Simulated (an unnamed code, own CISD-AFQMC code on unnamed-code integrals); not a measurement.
H3BN, SMILES `B[NH+]` (excited triplet) (charge 1, multiplicity 3). This triplet is an excited state, 1.31 eV above the relaxed singlet at the level composite: frozen-core CCSD(T) with HF/cc-pVQZ and the correlation energy extrapolated as X^-3 from cc-pVTZ and cc-pVQZ, plus CCSDT(Q) minus CCSD(T) in cc-pVDZ // PBE0-D3(BJ)/def2-TZVP (unnamed code).

Cartesian coordinates (Å):
SMILES: B[NH+]
```xyz
5

B     -0.5668    -0.0328    -0.0334
N      0.8846    -0.1369     0.0505
H     -0.9877     1.0932    -0.0490
H     -1.2099    -1.0356    -0.0790
H      1.8798     0.1120     0.1109
```
Charge +1, spin multiplicity 3.

Frozen-core correlation energies in cc-pVDZ at a geometry from PBE0-D3(BJ)/def2-TZVP, on an HF energy of -80.51599 Ha (<S^2> = 2.02). Wave-function levels are from the unnamed code, the walk from an own CISD-AFQMC code on the unnamed code integrals (time step 0.005/Ha, trial state from CCSD amplitudes, largest double 0.04).

```json
[
 {"level": "MP2", "correlation energy (mHa)": "-173.0"},
 {"level": "CCSD", "correlation energy (mHa)": "-210.1"},
 {"level": "CCSD(T)", "correlation energy (mHa)": "-214.2"},
 {"level": "CCSDT(Q)", "correlation energy (mHa)": "-215.4"}
]
```

Problem. What correlation energy does phaseless AFQMC give, and where does it lie among these levels?

Solution. -215.3 ± 0.2 mHa (one standard error). AFQMC minus each level: MP2 -42.4 mHa, CCSD -5.2 mHa, CCSD(T) -1.1 mHa, CCSDT(Q) +0.0 mHa.
